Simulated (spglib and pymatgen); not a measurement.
## Ba2CuSi2O7 in C2/c

Space group C2/c (No. 15); a = 8.661 Å, b = 10.627 Å, c = 8.660 Å, α = 90.00°, β = 110.12°, γ = 90.00°

```
atom  site  symmetry       x       y       z
----  ----  --------  ------  ------  ------
Ba      8f         1  0.2272  0.0399  0.4726
Si      8f         1  0.1123  0.2722  0.1402
Cu      4e         2  0.0000  0.7369  0.2500
O       8f         1  0.2961  0.3309  0.2353
O       8f         1  0.1036  0.1201  0.1368
O       4e         2  0.0000  0.3306  0.2500
O       8f         1  0.4696  0.1579  0.0391
```

### Question
Generate every atomic position in the conventional cell.

### Answer
48 atoms, in fractional coordinates:

| atom | x | y | z |
|---|---|---|---|
| Ba | 0.2272 | 0.0399 | 0.4726 |
| Ba | 0.2272 | 0.9601 | 0.9726 |
| Ba | 0.2728 | 0.4601 | 0.5274 |
| Ba | 0.2728 | 0.5399 | 0.0274 |
| Ba | 0.7272 | 0.4601 | 0.9726 |
| Ba | 0.7272 | 0.5399 | 0.4726 |
| Ba | 0.7728 | 0.0399 | 0.0274 |
| Ba | 0.7728 | 0.9601 | 0.5274 |
| Si | 0.1123 | 0.2722 | 0.1402 |
| Si | 0.1123 | 0.7278 | 0.6402 |
| Si | 0.3877 | 0.2278 | 0.8598 |
| Si | 0.3877 | 0.7722 | 0.3598 |
| Si | 0.6123 | 0.2278 | 0.6402 |
| Si | 0.6123 | 0.7722 | 0.1402 |
| Si | 0.8877 | 0.2722 | 0.3598 |
| Si | 0.8877 | 0.7278 | 0.8598 |
| Cu | 0.0000 | 0.2631 | 0.7500 |
| Cu | 0.0000 | 0.7369 | 0.2500 |
| Cu | 0.5000 | 0.2369 | 0.2500 |
| Cu | 0.5000 | 0.7631 | 0.7500 |
| O | 0.2039 | 0.1691 | 0.7647 |
| O | 0.2039 | 0.8309 | 0.2647 |
| O | 0.2961 | 0.3309 | 0.2353 |
| O | 0.2961 | 0.6691 | 0.7353 |
| O | 0.7039 | 0.3309 | 0.2647 |
| O | 0.7039 | 0.6691 | 0.7647 |
| O | 0.7961 | 0.1691 | 0.7353 |
| O | 0.7961 | 0.8309 | 0.2353 |
| O | 0.1036 | 0.1201 | 0.1368 |
| O | 0.1036 | 0.8799 | 0.6368 |
| O | 0.3964 | 0.3799 | 0.8632 |
| O | 0.3964 | 0.6201 | 0.3632 |
| O | 0.6036 | 0.3799 | 0.6368 |
| O | 0.6036 | 0.6201 | 0.1368 |
| O | 0.8964 | 0.1201 | 0.3632 |
| O | 0.8964 | 0.8799 | 0.8632 |
| O | 0.0000 | 0.3306 | 0.2500 |
| O | 0.0000 | 0.6694 | 0.7500 |
| O | 0.5000 | 0.1694 | 0.7500 |
| O | 0.5000 | 0.8306 | 0.2500 |
| O | 0.0304 | 0.3421 | 0.9609 |
| O | 0.0304 | 0.6579 | 0.4609 |
| O | 0.4696 | 0.1579 | 0.0391 |
| O | 0.4696 | 0.8421 | 0.5391 |
| O | 0.5304 | 0.1579 | 0.4609 |
| O | 0.5304 | 0.8421 | 0.9609 |
| O | 0.9696 | 0.3421 | 0.5391 |
| O | 0.9696 | 0.6579 | 0.0391 |

Coordinates from mp-560805 of the Materials Project (computed, not measured). Analysis: spglib and pymatgen, 0.01 Å.
